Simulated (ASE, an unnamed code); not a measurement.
One thermal frame of composition Li2BeF4, cell Li32Be16F64, held well above this temperature first, at a temperature that wasn't checked against the liquidus, so perhaps supercooled [in the CHGNet run: some atoms moved, others hardly; mean temperature 675 K (target 660 K); density 1.87 g/cm³, volume +4 % from the start cell's; mean pressure 0.5 GPa against a target of 0], 660 K, computed in the unnamed code (plane waves, PAW) at several levels on the same positions and k-sampling (Γ only); no spin polarisation or spin-orbit coupling.

Warnings of the HSE06 run: stress exchange threshold loose, stress scf threshold loose. 

The frame comes from MD with CHGNet (ASE). The base level is PBE (cutoff 420 eV), whose static pressure on this k-sampling is -0.9 GPa. On the run's last frame a denser k-mesh moved the forces by 0.000 eV/Å rms, the static pressure by 0.00 GPa and the free energy by 0 meV/atom, which is about how far such values are converged. That check is the base level's; hybrids converge more slowly with the size of the cell. Differences between levels on one k-sampling err less than the absolute values. Cutoffs of the other levels: 500 eV for r2SCAN, the files' default (420 eV for most) otherwise. Volume per atom 12.52 Å³.

| level | static pressure less the base's (GPa) | rms force change from the base (eV/Å) | gap at the supercell's Γ (eV) | cost |
|---|---|---|---|---|
| PBE | 0 | 0 | 5.22 | (base) |
| r2SCAN | [?] | [?] | [?] | around 100 core-seconds (rough) |
| HSE06 | [?] | [?] | [?] | around 9 core-minutes (rough) |

Question: Some entries are withheld; supply them.

Answer: 
- r2SCAN, static pressure less the base's (GPa): -2.3
- r2SCAN, rms force change from the base (eV/Å): 0.08
- r2SCAN, gap at the supercell's Γ (eV): 5.89
- HSE06, static pressure less the base's (GPa): -2.0
- HSE06, rms force change from the base (eV/Å): 0.11
- HSE06, gap at the supercell's Γ (eV): 7.23

The unnamed code is a quantum-chemistry and plane-wave program.
